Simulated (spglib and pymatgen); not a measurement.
Simulated powder pattern, Cu Kα1, λ = 1.54056 Å (kinematic, ideal powder, no thermal factors, no anomalous dispersion; the 14 strongest lines at most, above 1 %, up to 2θ = 90°):

```
2θ (°)  I/Imax (%)
------  ----------
12.05           52
23.93           15
24.27          9.3
28.60          100
29.13           48
37.08           11
40.41           19
40.74           38
41.37           19
41.82           36
49.65           10
51.39           20
51.50          9.6
59.21           12
```

Pick the candidate that matches the pattern.
(A) Tm2TeO2, P-3m1 (No. 164), a = b = 3.8311 Å, c = 7.0864 Å, α = β = 90.00°, γ = 120.00°
(B) Ca(TmTe2)2, P2/m (No. 10), a = 7.4520 Å, b = 4.3614 Å, c = 7.7110 Å, α = γ = 90.00°, β = 107.89°
(C) CaHo2Te4, P2/m (No. 10), a = 7.5075 Å, b = 4.3920 Å, c = 7.7014 Å, α = γ = 90.00°, β = 108.07°
(D) Ca(DyTe2)2, P2/m (No. 10), a = 7.5340 Å, b = 4.4063 Å, c = 7.7181 Å, α = γ = 90.00°, β = 107.94°

B, Ca(TmTe2)2, P2/m (No. 10), a = 7.4520 Å, b = 4.3614 Å, c = 7.7110 Å, α = γ = 90.00°, β = 107.89°

Other candidates: Ca(DyTe2)2, DFT-relaxed, Materials Project mp-1227401; CaHo2Te4, DFT-relaxed, Materials Project mp-1227385; Tm2TeO2, DFT-relaxed, Materials Project mp-754827.

Structure: Materials Project mp-1227395, relaxed with DFT. Analysis: spglib and pymatgen, 0.01 Å.
